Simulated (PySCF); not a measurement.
Gas-phase reaction: C6H6 + 3 C2H6 → 4 C3H6 (propylene)

Method: PySCF energies (xtb for GFN2) plus ideal-gas RRHO corrections (1 bar). 'Table' is the NASA 1993 thermochemical table (part measured, part estimated). † marks an energy on the PBE0/def2-TZVP geometry and frequencies; other levels use their own. MP2 freezes the core. 6-31G* has spherical d functions here. All species are closed-shell singlets. B3LYP is the form with VWN-RPA correlation. MP2 isn't extrapolated to the basis-set limit; its ΔH°(298 K) is 303.4 kJ in def2-SVP and 291.2 kJ in def2-TZVPP. The harmonic model lacks anharmonicity and excited electronic states, which grow with temperature; levels with a mode under 35 cm⁻¹ are left out. Internal rotation in C2H6, C3H6 (propylene) is treated as a harmonic vibration of one conformer, which makes the entropy rough.

```csv
level,"ΔH°(298 K), kJ",minus table,"ΔG°(1400 K), kJ"
table,247.5,-,84.7
B3LYP/6-31G*,276.8,29.3,112.9
BLYP/def2-TZVP†,231.0,-16.5,68.3
GFN2-xTB,299.4,51.9,126.5
HF/6-31G*,262.6,15.1,100.2
HF/def2-TZVP†,231.4,-16.1,68.8
M06-2X/def2-TZVP†,256.9,9.4,94.3
MP2/def2-SVP†,303.4,55.9,140.7
PBE0/def2-SVP†,297.7,50.2,135.0
PBE0/def2-TZVP,277.5,30.0,114.9
ωB97M-V/def2-TZVP†,256.3,8.8,93.6
```
